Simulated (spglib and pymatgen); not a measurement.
Space group I4/mmm (No. 139); a = 7.2732 Å, b = 7.2732 Å, c = 4.1822 Å, α = 90.00°, β = 90.00°, γ = 90.00°

| atom | site | symmetry | x | y | z |
|---|---|---|---|---|---|
| Be | 8f | ..2/m | 0.2500 | 0.2500 | 0.2500 |
| Be | 8i | m2m. | 0.0000 | 0.3482 | 0.0000 |
| Be | 8j | m2m. | 0.0000 | 0.2255 | 0.5000 |
| Pd | 2a | 4/mmm | 0.0000 | 0.0000 | 0.0000 |

### Question
List the strongest reflections for neutron radiation (λ = 1.5401 Å).

### Answer
Simulated powder pattern, neutron, λ = 1.5401 Å (kinematic, ideal powder, no thermal factors, coherent scattering alone; the 30 strongest lines at most, above 1 %, up to 2θ = 90°):

| 2θ (°) | I/Imax (%) | hkl |
|---|---|---|
| 17.22 | 5.7 | (110) |
| 24.45 | 11 | (200) |
| 24.53 | 3.2 | (101) |
| 34.91 | 1.9 | (211) |
| 39.12 | 2.4 | (310) |
| 43.08 | 29 | (301) |
| 43.22 | 13 | (002) |
| 46.85 | 1.7 | (112) |
| 50.11 | 68 | (400) |
| 50.15 | 81 | (321) |
| 50.27 | 66 | (202) |
| 53.38 | 6.2 | (330) |
| 56.52 | 47 | (420) |
| 56.56 | 44 | (411) |
| 56.67 | 100 | (222) |
| 59.70 | 2.3 | (312) |
| 65.35 | 1.6 | (510) |
| 71.02 | 8.2 | (332) |
| 73.59 | 12 | (440) |
| 73.72 | 10 | (422) |
| 76.25 | 8.9 | (530) |
| 79.16 | 12 | (303) |
| 81.61 | 2.5 | (512) |
| 84.08 | 6.1 | (620) |
| 84.11 | 8.2 | (611) |
| 84.36 | 39 | (323) |
| 89.25 | 25 | (541) |
| 89.35 | 7.8 | (442) |
| 89.51 | 24 | (413) |

Coordinates from mp-12666 of the Materials Project (computed, not measured). By spglib and pymatgen, symprec 0.01 Å.
